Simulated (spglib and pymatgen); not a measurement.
Space group P6₃/mmc (No. 194); a = b = 5.427 Å, c = 8.637 Å, α = β = 90.00°, γ = 120.00°

| atom | site | symmetry | x | y | z |
|---|---|---|---|---|---|
| Yb | 4f | 3m. | 0.3333 | 0.6667 | 0.0623 |
| Re | 2a | -3m. | 0.0000 | 0.0000 | 0.0000 |
| Re | 6h | mm2 | 0.3461 | 0.1730 | 0.2500 |

All Yb atoms are moved by 0.15 Å along [110], the rest is kept.

Give the symmetry of the changed crystal and its independent sites.

Orthorhombic, point group mm2 (order 4, from 24), Pearson symbol oS24. Sites in one of the equivalent settings:

Space group Ama2 (No. 40); a = 8.6371 Å, b = 9.3993 Å, c = 5.4267 Å, α = β = γ = 90.00°

| atom | site | symmetry | x | y | z |
|---|---|---|---|---|---|
| Yb | 8c | 1 | 0.0623 | 0.3333 | 0.0276 |
| Re | 4a | ..2 | 0.0000 | 0.0000 | 0.0000 |
| Re | 4b | m.. | 0.7500 | 0.1730 | 0.0000 |
| Re | 4b | m.. | 0.2500 | 0.0865 | 0.7405 |
| Re | 4b | m.. | 0.2500 | 0.0865 | 0.2595 |

Structure: Materials Project mp-1102695, relaxed with DFT. By spglib and pymatgen, symprec 0.01 Å.
